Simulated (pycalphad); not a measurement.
Computed with pycalphad from the COST 507 light-alloy database (1999), at 1 atm. The data set is of 1999 and partly superseded. Kinetics are ignored, which matters at the lower temperatures.

Molar enthalpy of Ni-6.65Cu (at.%) in equilibrium (SER reference):

```json
[
 {"T (°C)": "1627", "H (kJ/mol)": "72.34", "phases": "liquid"},
 {"T (°C)": "1552", "H (kJ/mol)": "69.17", "phases": "liquid"},
 {"T (°C)": "1477", "H (kJ/mol)": "65.99", "phases": "liquid"},
 {"T (°C)": "1402", "H (kJ/mol)": "45.59", "phases": "fcc"},
 {"T (°C)": "1327", "H (kJ/mol)": "42.78", "phases": "fcc"},
 {"T (°C)": "1252", "H (kJ/mol)": "40.02", "phases": "fcc"},
 {"T (°C)": "1177", "H (kJ/mol)": "37.31", "phases": "fcc"},
 {"T (°C)": "1102", "H (kJ/mol)": "34.65", "phases": "fcc"},
 {"T (°C)": "1027", "H (kJ/mol)": "32.04", "phases": "fcc"},
 {"T (°C)": "952", "H (kJ/mol)": "29.49", "phases": "fcc"},
 {"T (°C)": "877", "H (kJ/mol)": "26.99", "phases": "fcc"},
 {"T (°C)": "802", "H (kJ/mol)": "24.53", "phases": "fcc"},
 {"T (°C)": "727", "H (kJ/mol)": "22.13", "phases": "fcc"},
 {"T (°C)": "652", "H (kJ/mol)": "19.77", "phases": "fcc"},
 {"T (°C)": "577", "H (kJ/mol)": "17.46", "phases": "fcc"},
 {"T (°C)": "502", "H (kJ/mol)": "15.18", "phases": "fcc"},
 {"T (°C)": "427", "H (kJ/mol)": "12.94", "phases": "fcc"},
 {"T (°C)": "352", "H (kJ/mol)": "10.69", "phases": "fcc"},
 {"T (°C)": "277", "H (kJ/mol)": "8.27", "phases": "fcc"}
]
```

Cooling from 1477 °C to 1402 °C, across the freezing range, releases 20.4 kJ/mol, or 346 J/g. The slope is 42 J/(mol K) in the liquid and 38 J/(mol K) just below the solidus, where it includes any heat of precipitation. Liquidus 1435 °C, solidus 1430 °C. Changes were sought between steps of 75 K, so a narrower field can be missed.
